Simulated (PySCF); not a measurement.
Gas-phase reaction: Al + 3 H + 3 O → Al(OH)3

Method: PySCF energies (xtb for GFN2) plus ideal-gas RRHO corrections (1 bar). † marks an energy on the PBE0/def2-TZVP geometry and frequencies; other levels use their own. MP2 freezes the core. 6-31G* has spherical d functions here. Open shells (unrestricted): Al (multiplicity 2, electronic degeneracy 6), H (multiplicity 2), O (multiplicity 3, electronic degeneracy 9); the rest are closed-shell singlets. GFN2 has no spin-polarisation term. Spin-orbit splitting is ignored; it lowers the true energy and changes the entropy of Al, O. B3LYP is the form with VWN-RPA correlation. Al(OH)3: computed as isolated molecules; such fragments, hydroxides, amides, oligomers or adducts are transient or little studied in the gas. MP2 isn't extrapolated to the basis-set limit; its ΔH°(298 K) is -2573.0 kJ in def2-SVP and -2742.0 kJ in def2-TZVPP. The harmonic model lacks anharmonicity and excited electronic states, which grow with temperature; levels with a mode under 35 cm⁻¹ are left out.

| level | ΔE electronic, kJ | ΔH°(298 K), kJ | ΔS°(298 K), J/K | ΔG°(1600 K), kJ |
|---|---|---|---|---|
| B3LYP/6-31G* | -2630 | -2549 | -689 | -1404 |
| B3LYP/def2-TZVP† | -2730 | -2646 | -690 | -1501 |
| GFN2-xTB | -4158 | -4081 | -686 | -2946 |
| HF/6-31G* | -1809 | -1720 | -694 | -566 |
| M06-2X/def2-TZVP† | -2792 | -2708 | -690 | -1562 |
| MP2/def2-TZVPP† | -2826 | -2742 | -690 | -1596 |
| PBE/def2-SVP | -2764 | -2684 | -686 | -1546 |
| PBE0/def2-QZVP† | -2727 | -2643 | -690 | -1498 |
| PBE0/def2-TZVP | -2705 | -2622 | -690 | -1476 |
ΔH° is lowest at GFN2-xTB and highest at HF/6-31G*. No reference value is set beside these.
